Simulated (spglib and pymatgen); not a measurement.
**Eu5Si3: a form to analyse**

Input:

```
Eu5Si3
1.0
   -3.91276     3.91276     7.45019
    3.91276    -3.91276     7.45019
    3.91276     3.91276    -7.45019
Eu Si
10 6
Direct
  0.03173   0.53173   0.85528
  0.96827   0.46827   0.14472
  0.53173   0.67645   0.50000
  0.46827   0.32355   0.50000
  0.67645   0.17645   0.14472
  0.32355   0.82355   0.85528
  0.17645   0.03173   0.50000
  0.82355   0.96827   0.50000
  0.00000   0.00000   0.00000
  0.50000   0.50000   0.00000
  0.39114   0.89114   0.28228
  0.60886   0.10886   0.71772
  0.89114   0.60886   0.50000
  0.10886   0.39114   0.50000
  0.75000   0.75000   0.00000
  0.25000   0.25000   0.00000
```

Task: Find the space group, the conventional cell and the occupied Wyckoff positions.

Result: Tetragonal, point group 4/mmm, Pearson symbol tI32; the primitive cell holds 16 atoms. Sites, in one of the equivalent choices of origin:

Space group I4/mcm (No. 140); a = b = 7.826 Å, c = 14.900 Å, α = β = γ = 90.00°

```json
[
 {"atom": "Eu", "site": "16l", "symmetry": "..m", "x": "0.1776", "y": "0.3224", "z": "0.1459"},
 {"atom": "Eu", "site": "4c", "symmetry": "4/m..", "x": "0.0000", "y": "0.0000", "z": "0.0000"},
 {"atom": "Si", "site": "8h", "symmetry": "m.2m", "x": "0.3911", "y": "0.1089", "z": "0.0000"},
 {"atom": "Si", "site": "4a", "symmetry": "422", "x": "0.0000", "y": "0.0000", "z": "0.2500"}
]
```

The structure is the DFT-relaxed one (GGA, GGA+U or r2SCAN) of Materials Project entry mp-1190061. Worked out with spglib and pymatgen to 0.01 Å.
